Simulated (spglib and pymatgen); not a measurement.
## W2Se3S in P3m1

Space group P3m1 (No. 156); a = b = 3.2870 Å, c = 37.4443 Å, α = β = 90.00°, γ = 120.00°

| atom | site | symmetry | x | y | z |
|---|---|---|---|---|---|
| W | 1a | 3m. | 0.0000 | 0.0000 | 0.0939 |
| W | 1a | 3m. | 0.0000 | 0.0000 | 0.4697 |
| W | 1b | 3m. | 0.3333 | 0.6667 | 0.2818 |
| W | 1b | 3m. | 0.3333 | 0.6667 | 0.6575 |
| Se | 1a | 3m. | 0.0000 | 0.0000 | 0.3271 |
| Se | 1a | 3m. | 0.0000 | 0.0000 | 0.7028 |
| Se | 1b | 3m. | 0.3333 | 0.6667 | 0.4244 |
| Se | 1b | 3m. | 0.3333 | 0.6667 | 0.5149 |
| Se | 1a | 3m. | 0.0000 | 0.0000 | 0.2365 |
| Se | 1a | 3m. | 0.0000 | 0.0000 | 0.6122 |
| S | 1b | 3m. | 0.3333 | 0.6667 | 0.0528 |
| S | 1b | 3m. | 0.3333 | 0.6667 | 0.1351 |

Question: Decompose the zone-centre vibrations into irreducible representations and say which are IR or Raman active.

Answer: Point group 3m, 12 atoms in the primitive cell, 36 modes. Γ = 12A1 + 12E. Acoustic: A1 + E. IR active: 11A1 + 11E. Raman active: 11A1 + 11E. Silent: none. (Labels as in phonopy's character tables, standard setting.)

Question: State what symmetry allows for the dielectric, piezoelectric and elastic tensors.

Answer: 
| Item | Value |
|---|---|
| Point group | 3m |
| Centre of inversion | no |
| Chiral (Sohncke) group | no |
| Spontaneous polarisation | allowed, components z |
| Dielectric tensor | 2 independent; non-zero ε11, ε22, ε33 |
| Piezoelectric tensor | 4 independent; non-zero d15, d16, d21, d22, d24, d31, d32, d33 |
| Elastic tensor | 6 independent; non-zero C11, C12, C13, C14, C22, C23, C24, C33, C44, C55, C56, C66 |

(Cartesian frame: a along x, b in the xy plane; Voigt indices.)

Structure: Materials Project mp-1028769, relaxed with DFT. Worked out with spglib and pymatgen to 0.01 Å.
